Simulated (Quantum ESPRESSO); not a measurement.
**Effort and miss along a sweep of ecutwfc: TaSbO4 (P1, 24 atoms in the cell)**

Cell: a = 5.5531 Å, b = 11.8657 Å, c = 4.9703 Å, α = 90.00°, β = 90.00°, γ = 90.00°.

Computed with PBEsol, GBRV 1.5 ultrasoft (PBESOL) pseudopotentials (plane waves; Quantum ESPRESSO).

Base settings: ecutwfc = 40 Ry; ecutrho = 320 Ry; occupations = fixed; potentials = {Ta: ta_pbesol_v1.uspp.F.UPF, Sb: sb_pbesol_v1.4.uspp.F.UPF, O: o_pbesol_v1.2.uspp.F.UPF}; K_POINTS = automatic 3 2 3 0 0 0; nbnd = 108; conv_thr = 1e-09 Ry.

Misses are taken against the tightest run, 46 Ry (ecutrho: 320 Ry → 368 Ry), which need not be fully converged itself. The energy is the free energy per atom.

The count of work is k-points × plane waves × bands × iterations; it is no time, and leaves out set-up, grids and terms that scale otherwise. Core times come from one kind of shared machine and are given to one figure; runs under 30 s give none.

The starting cell comes from a database of computed structures (which also holds hypothetical and non-ambient phases and stackings), without a prior relaxation at this level. Its atoms were displaced at random from the sites of space group no. 52. In the base run, forces exceed 1 eV/Å.

The runs (ecutwfc): 16 Ry (ecutrho: 320 Ry → 128 Ry) | 20 Ry (ecutrho: 320 Ry → 160 Ry) | 24 Ry (ecutrho: 320 Ry → 192 Ry) | 28 Ry (ecutrho: 320 Ry → 224 Ry) | 32 Ry (ecutrho: 320 Ry → 256 Ry) | 36 Ry (ecutrho: 320 Ry → 288 Ry) | 40 Ry | 46 Ry (ecutrho: 320 Ry → 368 Ry).

**Question.** What does the step from 20 Ry (ecutrho: 320 Ry → 160 Ry) to 36 Ry (ecutrho: 320 Ry → 288 Ry) buy?

**Answer.** It takes the miss in the energy from 5400 to 20 meV/atom, for 2.7 times the count of work and roughly 3 times the time.

| ecutwfc | energy less reference (meV/atom) | pressure less reference (GPa) | largest difference in the force on any atom (eV/Å) | count of work / reference | core time / reference (rough) |
|---|---|---|---|---|---|
| 16 Ry (ecutrho: 320 Ry → 128 Ry) | 18276.40 | -687.29 | 2.293 | 0.17 | 0.2 |
| 20 Ry (ecutrho: 320 Ry → 160 Ry) | 5409.33 | -265.31 | 0.525 | 0.27 | 0.3 |
| 24 Ry (ecutrho: 320 Ry → 192 Ry) | 1503.36 | -94.08 | 0.190 | 0.36 | 0.4 |
| 28 Ry (ecutrho: 320 Ry → 224 Ry) | 365.20 | -28.93 | 0.038 | 0.42 | 0.4 |
| 32 Ry (ecutrho: 320 Ry → 256 Ry) | 81.58 | -7.27 | 0.028 | 0.58 | 0.6 |
| 36 Ry (ecutrho: 320 Ry → 288 Ry) | 20.08 | -1.17 | 0.015 | 0.73 | 0.8 |
| 40 Ry | 7.78 | -0.05 | 0.013 | 0.81 | 1 |
| 46 Ry (ecutrho: 320 Ry → 368 Ry) | 0.00 | 0.00 | 0.000 | 1.0 | 1 |

The last two settings still differ by 7.8 meV/atom, so the table cannot show that the reference is converged.
